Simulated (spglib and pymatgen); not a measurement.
Space group Amm2 (No. 38); a = 4.0870 Å, b = 4.4514 Å, c = 11.0223 Å, α = 90.00°, β = 90.00°, γ = 90.00°

| atom | site | symmetry | x | y | z |
|---|---|---|---|---|---|
| Ca | 2b | mm2 | 0.5000 | 0.5000 | 0.1397 |
| Ca | 2a | mm2 | 0.0000 | 0.0000 | 0.3586 |
| Ga | 2b | mm2 | 0.5000 | 0.5000 | 0.4334 |
| Si | 2a | mm2 | 0.0000 | 0.0000 | 0.0683 |

Q: Describe the stacking of atomic layers parallel to (100) and the surface mesh of an ideal cut.

A: Surface mesh 4.451 Å × 5.944 Å, angle 112.0°, area 24.53 Å². The stacking repeats (up to a lateral shift) every 4.087 Å. Layers (atoms within 0.1 Å grouped), per mesh:

```csv
layer,height (Å),atoms,gap to next (Å)
1,0.00,Ca Ga,2.04
2,2.04,Ca Si,2.04
```

Coordinates from mp-1227300 of the Materials Project (computed, not measured). (spglib and pymatgen; tolerance 0.01 Å.)
